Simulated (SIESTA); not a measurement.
Band structure of LiCuPO4 (P1, 7 atoms in the cell).

```xyz
7
Lattice="-2.4875 2.4875 3.4143 2.4875 -2.4875 3.4143 2.4875 2.4875 -3.4143" Properties=species:S:1:pos:R:3 pbc="T T T"
Li     0.0186    -0.0072     3.4079
Cu    -0.0002    -0.0200    -0.0091
P      0.0137     2.4986     1.7090
O      3.3902     0.9019    -0.8148
O      0.8881     1.5750     0.8355
O     -0.9321     1.5821     2.5881
O      1.5967     0.9322     4.2335
```
Moments meant for the start (each program seeds them in its own way; μB, in the order of the atoms Li Cu P O O O O): 0.0 1.0 0.0 0.0 0.0 0.0 0.0.

Method: LDA PW92, numerical atomic orbitals DZP, PseudoDojo LDA standard norm-conserving potentials (rewritten from UPF to PSML) (SIESTA).

Settings: XC.functional = LDA; XC.authors = PW92; potentials = PseudoDojo LDA standard; PAO.BasisSize = DZP; PAO.EnergyShift = 0.01 Ry; MeshCutoff = 400 Ry; kgrid.MonkhorstPack = 3 3 4; OccupationFunction = FD; ElectronicTemperature = 0.05 eV; Spin = polarized; DM.InitSpin = [1 +0.00, 2 +1.00, 3 +0.00, 4 +0.00, 5 +0.00, 6 +0.00, 7 +0.00]; PAO.Polarization.NonPerturbative = true; MaxSCFIterations = 150; SCF.Mixer.Method = Pulay.

The starting cell comes from a database of computed structures (which also holds hypothetical and non-ambient phases and stackings), without a prior relaxation at this level. Its atoms were displaced at random from the sites of space group no. 82. With one magnetic atom in the cell only a parallel order is possible. Values carry the incompleteness of an atom-centred basis.

Levels in eV from the Fermi level, bands 23 to 28 of the first spin channel:
```tsv
point	23	24	25	26	27	28
Γ	-1.02	-0.77	-0.63	-0.61	3.78	7.49
X	-1.05	-0.75	-0.49	-0.34	7.01	7.26
Y	-1.15	-0.84	-0.42	-0.28	6.70	7.13
S	-1.21	-0.70	-0.48	-0.28	6.50	7.08
Z	-1.25	-0.50	-0.47	-0.33	6.52	7.06
S1	-1.21	-0.70	-0.48	-0.28	6.50	7.08
N	-0.96	-0.90	-0.83	-0.21	5.95	7.40
P	-0.95	-0.78	-0.57	-0.38	6.79	7.37
Y1	-1.16	-0.81	-0.44	-0.30	6.72	7.05
```

No band crosses the Fermi level by more than 0.03 eV along this path.

Higher empty bands are left out: an atom-centred basis made for the valence describes them poorly.

The net moment of the cell came out as 1.00 μB.
